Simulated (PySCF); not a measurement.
Orbital gap (eV) of eight silicon and germanium compounds: PBE beside r2SCAN, computed with PySCF for isolated molecules in the bases named; differences from unrounded values. The eight are the first of their class met in an unordered collection, after screening for sound electronic states; none was chosen by its value. Each molecule has one DFT geometry for both levels.

| molecule | basis | r2SCAN | PBE | difference |
|---|---|---|---|---|
| C3H6O2Si, SMILES C[C@H]1O[SiH2]C1=O | def2-TZVP | 3.25 | 2.86 | -0.39 |
| C2H9ClOSi2, SMILES CCO[SiH2][SiH2]Cl | def2-TZVP | 5.66 | 5.03 | -0.62 |
| H₈N₂OSi₂, SMILES N[Si@H]([SiH2]N)O | def2-TZVP | 5.37 | 4.74 | -0.63 |
| Si(CCH)2(Cl)(H) (C4H3ClSi), SMILES C#C[SiH](Cl)C#C | def2-TZVP | 5.56 | 5.10 | -0.46 |
| C3H7FSi, SMILES [SiH2]1CC(C1)F | def2-TZVP | 7.17 | 6.50 | -0.67 |
| C₂H₁₀O₂Si₂, SMILES O[SiH2]CC[SiH2]O | def2-TZVP | 6.66 | 5.93 | -0.72 |
| C4H6OSi, SMILES C1([SiH2]C=CC1)=O | def2-TZVP | 3.16 | 2.74 | -0.42 |
| Ge(OMe)(SiH3) (CH6GeOSi), SMILES C[O][Ge][SiH3] (connectivity only; charge and spin as stated), neutral, multiplicity 1 | def2-TZVP | 2.26 | 2.01 | -0.25 |

PBE lies below r2SCAN in 8 and above it in 0 of the eight; the mean signed difference is -0.52 and the largest -0.72 eV.
